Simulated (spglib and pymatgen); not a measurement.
# Al2Te3 in Cc

Space group Cc (No. 9); a = 12.839 Å, b = 7.353 Å, c = 8.059 Å, α = γ = 90.00°, β = 120.57°

```csv
atom,site,symmetry,x,y,z
Al,4a,1,0.0822,0.0961,0.5041
Al,4a,1,0.2435,0.5655,0.4949
Te,4a,1,0.2158,0.0835,0.8881
Te,4a,1,0.3799,0.4021,0.3790
Te,4a,1,0.0369,0.4142,0.3590
```

### Question
List all atoms of the conventional cell.

### Answer
20 atoms, in fractional coordinates:

| atom | x | y | z |
|---|---|---|---|
| Al | 0.0822 | 0.0961 | 0.5041 |
| Al | 0.0822 | 0.9039 | 0.0041 |
| Al | 0.5822 | 0.4039 | 0.0041 |
| Al | 0.5822 | 0.5961 | 0.5041 |
| Al | 0.2435 | 0.4345 | 0.9949 |
| Al | 0.2435 | 0.5655 | 0.4949 |
| Al | 0.7435 | 0.0655 | 0.4949 |
| Al | 0.7435 | 0.9345 | 0.9949 |
| Te | 0.2158 | 0.0835 | 0.8881 |
| Te | 0.2158 | 0.9165 | 0.3881 |
| Te | 0.7158 | 0.4165 | 0.3881 |
| Te | 0.7158 | 0.5835 | 0.8881 |
| Te | 0.3799 | 0.4021 | 0.3790 |
| Te | 0.3799 | 0.5979 | 0.8790 |
| Te | 0.8799 | 0.0979 | 0.8790 |
| Te | 0.8799 | 0.9021 | 0.3790 |
| Te | 0.0369 | 0.4142 | 0.3590 |
| Te | 0.0369 | 0.5858 | 0.8590 |
| Te | 0.5369 | 0.0858 | 0.8590 |
| Te | 0.5369 | 0.9142 | 0.3590 |

Structure: Materials Project mp-1228524, relaxed with DFT. Analysis: spglib and pymatgen, 0.01 Å.
